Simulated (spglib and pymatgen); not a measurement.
```cif
data_Ir16Mg16Pr64
_chemical_formula_sum 'Pr64 Mg16 Ir16'
_space_group_name_H-M_alt 'F-43m'
_space_group_IT_number 216
_space_group_name_Hall 'F -4 2 3'
_cell_length_a 14.26985
_cell_length_b 14.26985
_cell_length_c 14.26985
_cell_angle_alpha 90.000
_cell_angle_beta 90.000
_cell_angle_gamma 90.000
loop_
_atom_site_label
_atom_site_type_symbol
_atom_site_symmetry_multiplicity
_atom_site_Wyckoff_symbol
_atom_site_fract_x
_atom_site_fract_y
_atom_site_fract_z
_atom_site_occupancy
Pr1 Pr 16 e 0.09577 0.09577 0.09577 1
Pr2 Pr 24 g 0.25000 0.25000 0.56138 1
Pr3 Pr 24 f 0.00000 0.00000 0.31092 1
Mg1 Mg 16 e 0.32857 0.32857 0.32857 1
Ir1 Ir 16 e 0.89136 0.89136 0.89136 1
```

Task: How many optical modes are there at Γ, of which symmetry, and which show in IR and Raman spectra?

Result: Point group -43m, 24 atoms in the primitive cell, 72 modes. Γ = 5A1 + 5E + 7T1 + 12T2. Acoustic: T2. IR active: 11T2. Raman active: 5A1 + 5E + 11T2. Silent: 7T1. (Labels as in phonopy's character tables, standard setting.)

Coordinates from mp-1209720 of the Materials Project (computed, not measured). Analysis: spglib and pymatgen, 0.01 Å.
